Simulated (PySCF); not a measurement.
Gas-phase reaction: SO2 + CO2 ⇌ COS + 3 O

Energies from PySCF, thermal terms from the rigid-rotor harmonic-oscillator model, ideal gas at 1 bar. 'Table' is the NASA 1993 thermochemical table (part measured, part estimated). † marks an energy on the PBE0/def2-TZVP geometry and frequencies; other levels use their own. MP2 and CCSD(T) freeze the core. Open shells (unrestricted): O (multiplicity 3, electronic degeneracy 9); the rest are closed-shell singlets. Spin-orbit splitting is ignored; it lowers the true energy and changes the entropy of O. B3LYP is the form with VWN-RPA correlation. MP2 isn't extrapolated to the basis-set limit; its ΔH°(298 K) is 1166.4 kJ in def2-SVP and 1336.5 kJ in def2-TZVPP. CCSD(T) isn't extrapolated to the basis-set limit; its ΔH°(298 K) is 1059.1 kJ in def2-SVP and 1215.4 kJ in def2-TZVPP. The harmonic model lacks anharmonicity and excited electronic states, which grow with temperature; levels with a mode under 35 cm⁻¹ are left out. Warning, large T1 diagnostic: COS, SO2 (CCSD(T)/def2-SVP†, CCSD(T)/def2-TZVPP†).

```
level                ΔH°(298 K), kJ  minus table  ΔG°(2000 K), kJ
-------------------  --------------  -----------  ---------------
table                        1299.5            -            754.5
B3LYP/def2-TZVP†             1253.1        -46.4            705.7
CCSD(T)/def2-SVP†            1059.1       -240.4            511.7
CCSD(T)/def2-TZVPP†          1215.4        -84.1            667.9
HF/def2-TZVP†                 594.0       -705.5             46.5
M06-2X/def2-TZVP†            1257.6        -41.9            710.1
MP2/def2-SVP†                1166.4       -133.1            618.9
MP2/def2-TZVPP†              1336.5         37.0            789.0
PBE0/def2-SVP†               1161.2       -138.3            613.7
PBE0/def2-TZVP               1254.8        -44.7            707.3
ωB97M-V/def2-TZVP†           1278.6        -20.9            731.1
```
